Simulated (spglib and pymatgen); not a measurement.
Tb2Mn2O7: cubic, a = 9.9288 Å, b = 9.9288 Å, c = 9.9288 Å, α = 90.00°, β = 90.00°, γ = 90.00°.

Question: Give the spacings of the planes (021) and (2 -2 1) and the angle between them.

Answer: d(021) = 4.440 Å, d(2 -2 1) = 3.310 Å, angle between normals 116.6°; both lie in the zone [2 1 -2].

Question: Compute d for (120) and (3 -1 0) and their interplanar angle.

Answer: d(120) = 4.440 Å, d(3 -1 0) = 3.140 Å, angle between normals 81.9°; both lie in the zone [0 0 -1].

Question: Give the spacings of the planes (-1 3 1) and (1 1 -2) and the angle between them.

Answer: d(-1 3 1) = 2.994 Å, d(1 1 -2) = 4.053 Å, angle between normals 90.0°; both lie in the zone [-7 -1 -4].

Structure: Materials Project mp-754207, relaxed with DFT. By spglib and pymatgen, symprec 0.01 Å.
